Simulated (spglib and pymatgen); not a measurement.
Nd(FeB)4: a form to analyse

Here is the system:

```xyz
18
Lattice="7.0554 0.0000 0.0000 0.0000 7.0554 0.0000 0.0000 0.0000 3.8089" Properties=species:S:1:pos:R:3 pbc="T T T"
Nd     0.0000     0.0000     0.0000
Nd     3.5277     3.5277     1.9045
Fe     0.9315     2.7398     3.3997
Fe     0.7879     4.4592     1.4952
Fe     6.1239     4.3157     3.3997
Fe     6.2675     2.5962     1.4952
Fe     2.5962     0.7879     2.3137
Fe     2.7398     6.1239     0.4092
Fe     4.4592     6.2675     2.3137
Fe     4.3157     0.9315     0.4092
B      4.6932     5.6321     0.4023
B      4.9510     1.1655     2.3068
B      2.3622     1.4233     0.4023
B      2.1044     5.8899     2.3068
B      5.8899     4.9510     1.5021
B      5.6321     2.3622     3.4066
B      1.1655     2.1044     1.5021
B      1.4233     4.6932     3.4066
```

Determine the space group and list the independent atoms.

Tetragonal, point group 4/m, Pearson symbol tP18; the primitive cell holds 18 atoms. Sites, in one of the equivalent choices of origin:

Space group P4₂/n, origin choice 1 (No. 86); a = 7.0554 Å, b = 7.0554 Å, c = 3.8089 Å, α = 90.00°, β = 90.00°, γ = 90.00°

```csv
atom,site,symmetry,x,y,z
Nd,2a,-4..,0.0000,0.0000,0.0000
Fe,8g,1,0.6117,0.1320,0.1074
B,8g,1,0.3348,0.2017,0.1056
```

Coordinates from mp-1106404 of the Materials Project (computed, not measured). (spglib and pymatgen; tolerance 0.01 Å.)
